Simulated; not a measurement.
# Input and output of a self-consistent single point for YSi₂ (P1, 3 atoms in the cell) (unnamed code)

Level of theory: PBE (plane waves, PAW; the unnamed code).

The input file:

Input for the unnamed code:
```yaml
crystal:
  lattice:
    - [0.00000000, 3.39860500, 3.39860500]
    - [3.39860500, 0.00000000, 3.39860500]
    - [3.39860500, 3.39860500, 0.00000000]
  atoms:
    - { symbol: Y, position: [0.00158100, -0.00238500, 0.00380000] }
    - { symbol: Si, position: [0.24927700, 0.24857600, 0.24536800] }
    - { symbol: Si, position: [0.74914200, 0.75380900, 0.75083300] }
kpoints:
  mp_grid:
    grid: [7, 7, 7]
    shift: [0.5, 0.5, 0.5]
hamiltonian:
  xc: pbe
  pseudopotentials:
    kind: paw
scf:
  occupations:
    method: cold
    width: 0.1
output:
  forces: true
  eigenvalues: true
  stress: true
```

Log, with long lists cut:

```
WARN basis.ecutwfc = 420 eV, the default
WARN dft: RAYON_NUM_THREADS=1 ignored (pool sized by the plan → 1); use --threads N
Pseudopotentials: kind: paw
Pseudopotential: Y, paw, valence charge 11
Pseudopotential: Si, paw, valence charge 4
Crystal: 3 atoms, lattice volume = 78.511 Å³
Basis set: ecut = 420 eV, 1471 PW (Γ), exchange–correlation on 72×72×72 points (8 copies of the dense FFT grid, shifted against one another)
Bands: 14, of which v1, the nominal top of the filled ones, is band 10 counted from 1 (9 counted from 0)
Symmetry: 1 space group operations
Space group: P1 (ITA 1), of the structure as read, at distance tolerance 4.3e-5 Å
k-points: 172 of 343 (time reversal used)
Initial density: superposition of atomic densities (neutral atoms: chi_scale 0, normalization atom), corrected by the library's trained network
Initial wavefunctions: pseudopotential atomic-orbital guess
Eigensolver: davidson
Functional: x = pbe(κ = 0.804, μ = 0.2195149727645171), c = pbe(β = 0.06672455060314922)
SCF iter   1: F=—  HF=-5119.616427 eV  |F-HF|=—  |Δ(HF+E_count)|=         —  Δρ=2.29e-3  dr2=7.63e-3  ethr=1.77e-3  ⟨swp⟩=5.5  Hψ=14112  notcnv=0
all-band conjugate gradients solve this SCF's bands
preconditioner: auto → Kerker (q_TF=auto, 2.154 Å⁻¹)
SCF iter   2: F=—  HF=-5119.614784 eV  |F-HF|=—  |Δ(HF+E_count)|=   1.64e-3  S|Δr|=    0.00e0  Δρ=1.22e-3  dr2=1.98e-3  ethr=4.02e-5  ⟨swp⟩=2.2  Hψ=4975  notcnv=0
SCF iter   3: F=—  HF=-5119.614931 eV  |F-HF|=—  |Δ(HF+E_count)|=   1.47e-4  S|Δr|=    0.00e0  Δρ=2.05e-4  dr2=7.06e-5  ethr=1.04e-5  ⟨swp⟩=2.0  Hψ=3241  notcnv=0
SCF iter   4: F=—  HF=-5119.615005 eV  |F-HF|=—  |Δ(HF+E_count)|=   7.43e-5  S|Δr|=    0.00e0  Δρ=8.10e-5  dr2=1.34e-5  ethr=3.72e-7  ⟨swp⟩=2.0  Hψ=3263  notcnv=0
SCF iter   5: F=—  HF=-5119.615023 eV  |F-HF|=—  |Δ(HF+E_count)|=   1.73e-5  S|Δr|=    0.00e0  Δρ=2.06e-5  dr2=2.74e-7  ethr=7.06e-8  ⟨swp⟩=2.0  Hψ=3327  notcnv=0
SCF iter   6: F=-5119.615023 eV  HF=-5119.615023 eV  |F-HF|=1.08e-8  |Δ(HF+E_count)|=   3.25e-7  S|Δr|=    0.00e0  Δρ=4.66e-6  dr2=1.70e-8  ethr=5.26e-10  ⟨swp⟩=6.9  Hψ=11762  notcnv=0
SCF 1 converged in 6 iterations: F = -5119.615023 eV  dr2 = 1.70e-8
SCF converged after 6 iterations
Stability not checked (fill_not_monotonic)
Free energy (F): -5119.615023 eV
Harris-Foulkes:  -5119.615023 eV  (|F-HF|=1.08e-8)
Internal energy: -5119.613541 eV  (E = F + TS)
E sigma→0 (E₀):  -5119.614529 eV
Entropy (-TS):   -0.001482 eV (-0.494 meV/atom)
Fermi energy:    6.636652 eV
--- Per-component energies (eV) ---
  E_band       = -134.107797
  E_kinetic    = 378.552052
  E_local      = -810.775570  (includes V_loc(G=0)·N_el)
  E_nonlocal   = 101.384479
  E_hartree    = 271.279371
  E_xc         = -281.094240
  E_vxc        = -288.943786  (∫ρ·V_xc dr)
  E_paw        = -3849.544052  (= ΣΔE_a)
  E_vpaw       = -56.883470  (= ΣTr[D̂ρ^β])
  E_aug_tail   = 0.000017  (compensation charges beyond the density's cutoff)
  E_ewald      = -929.415599
  E_smearing   = -0.001482  (= −TS)
  E_closure    = -0.000000  (closes the sum)
  Σ components = -5119.615023   (vs F -5119.615023, Δ=0.00e0)
--- Forces (eV/Å), atoms counted from 1 ---
  atom   1  Y     -0.04488892    -0.16136630     0.01692911
  atom   2  Si     0.05746294     0.10517137     0.01716956
  atom   3  Si    -0.01257731     0.05617903    -0.03409542
  max |Σ_I F_I| component: 1.59e-5 eV/Å
--- Stress (GPa, compression-positive) ---
       -4.150861       0.108997       0.108781
        0.108997      -4.147656       0.301420
        0.108781       0.301420      -4.120359
  P = ⅓ Tr σ = -4.1396 GPa (-41.396 kbar)
  The stress holds the Pulay correction. Without it, at fixed plane waves, as pw.x and ABINIT print it: P = -4.1509 GPa
--- Band table (eV; the first three rows and the last of 172) ---
  k-point 0: bands = ["-35.8240", "-15.8667", "-15.8631", "-15.8618", "-2.4101", "2.1168", "4.2741", "4.2851", "4.4743", "7.9196", "7.9271", "8.9415", "9.3419", "9.3481"]
  k-point 1: bands = ["-35.8237", "-15.8755", "-15.8670", "-15.8637", "-2.1615", "1.4635", "4.3152", "4.4758", "5.4015", "7.0584", "7.4614", "8.6211", "9.2660", "9.9778"]
  k-point 2: bands = ["-35.8231", "-15.8943", "-15.8710", "-15.8666", "-1.6041", "0.6193", "4.5095", "4.7947", "6.4091", "6.5258", "6.6345", "7.7012", "9.0704", "9.6827"]
  k-point 171: bands = ["-35.8227", "-15.9127", "-15.8698", "-15.8684", "-0.7855", "-0.2872", "4.9642", "4.9910", "6.0333", "6.6077", "6.6537", "6.8858", "8.8279", "8.8413"]
```

The run converged in 6 iterations.

The starting cell was generated: these elements placed on a structure prototype, without a prior relaxation; it need not be a known phase or ordering of this composition. Its atoms were displaced at random. With a pressure of about -4 GPa the cell is away from its equilibrium volume at this level. The unnamed code's pressure includes its estimate of the finite-basis (Pulay) stress.
